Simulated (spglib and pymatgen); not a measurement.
## La5Pb3Cl structure problem

```cif
data_Cl2La10Pb6
_chemical_formula_sum 'La10 Pb6 Cl2'
_space_group_name_H-M_alt 'P63/mcm'
_space_group_IT_number 193
_space_group_name_Hall '-P 6c 2'
_cell_length_a 9.71735
_cell_length_b 9.71735
_cell_length_c 7.02643
_cell_angle_alpha 90.000
_cell_angle_beta 90.000
_cell_angle_gamma 120.000
loop_
_atom_site_label
_atom_site_type_symbol
_atom_site_symmetry_multiplicity
_atom_site_Wyckoff_symbol
_atom_site_fract_x
_atom_site_fract_y
_atom_site_fract_z
_atom_site_occupancy
La1 La 6 g 0.26226 0.26226 0.75000 1
La2 La 4 d 0.33333 0.66667 0.00000 1
Pb1 Pb 6 g 0.38694 0.38694 0.25000 1
Cl1 Cl 2 b 0.00000 0.00000 0.00000 1
```

Q: Which lines does a powder of this crystal give with Ag Kα radiation (λ = 0.560885 Å)?

A: Simulated powder pattern, Ag Kα, λ = 0.560885 Å (kinematic, ideal powder, no thermal factors, no anomalous dispersion; the 30 strongest lines at most, above 1 %, up to 2θ = 30°):

```
2θ (°)  d (Å)  I/Imax (%)                    hkl
------  -----  ----------  ---------------------
3.82    8.415         7.5             (1 0 -1 0)
8.05    3.996          13             (1 1 -2 1)
9.16    3.513          26                 (0002)
10.12   3.181          12             (2 1 -3 0)
11.11   2.898          91             (2 1 -3 1)
11.31   2.847         100             (1 1 -2 2)
11.48   2.805          75             (3 0 -3 0)
11.94   2.697         8.7             (2 0 -2 2)
14.03   2.296         7.5             (2 2 -4 1)
14.55   2.215          32             (3 1 -4 1)
14.70   2.192         9.6             (3 0 -3 2)
16.14   1.998          24             (2 2 -4 2)
17.10   1.886          30             (2 1 -3 3)
17.33   1.862          13             (3 2 -5 1)
18.37   1.757          15                 (0004)
19.08   1.692         7.4             (3 2 -5 2)
19.53   1.653          15             (3 1 -4 3)
19.85   1.627          13             (4 1 -5 2)
20.31   1.590         9.0             (4 2 -6 0)
20.83   1.551          21             (4 2 -6 1)
21.29   1.518          18             (5 0 -5 2)
21.70   1.490         6.7             (3 2 -5 3)
21.72   1.489          27             (3 0 -3 4)
21.88   1.478          12             (5 1 -6 1)
24.61   1.316          13             (4 2 -6 3)
25.20   1.285         9.7             (2 1 -3 5)
25.51   1.270         7.9             (5 1 -6 3)
27.52   1.179         7.3             (4 2 -6 4)
28.52   1.138         7.4             (1 1 -2 6)
28.55   1.137          15  (5 3 -8 2)+(7 0 -7 2)
```

Coordinates from mp-1211404 of the Materials Project (computed, not measured). (spglib and pymatgen; tolerance 0.01 Å.)
